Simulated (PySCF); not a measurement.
Gas-phase reaction: 4 BH2 + 5 O2 → 2 HBO2 + 2 B(OH)3

Computed with PySCF and rigid-rotor harmonic-oscillator thermochemistry at 1 bar. † marks an energy on the PBE0/def2-TZVP geometry and frequencies; other levels use their own. CCSD(T) freezes the core. Open shells (unrestricted): BH2 (multiplicity 2), O2 (multiplicity 3); the rest are closed-shell singlets. CCSD(T) isn't extrapolated to the basis-set limit.

CCSD(T)/def2-SVP† gives ΔH°(298 K) = -4229 kJ.

What do BLYP/def2-TZVP†, ωB97X-V/def2-TZVP†, PBE0/def2-TZVP give?

BLYP/def2-TZVP†: -4037 kJ; ωB97X-V/def2-TZVP†: -4165 kJ; PBE0/def2-TZVP: -4159 kJ. For scale, ΔH°(298 K) is -4229 kJ at this level, -4321 kJ at ωB97M-V/def2-TZVP†, and runs from -5314 to -3633 kJ over the 20 levels computed.
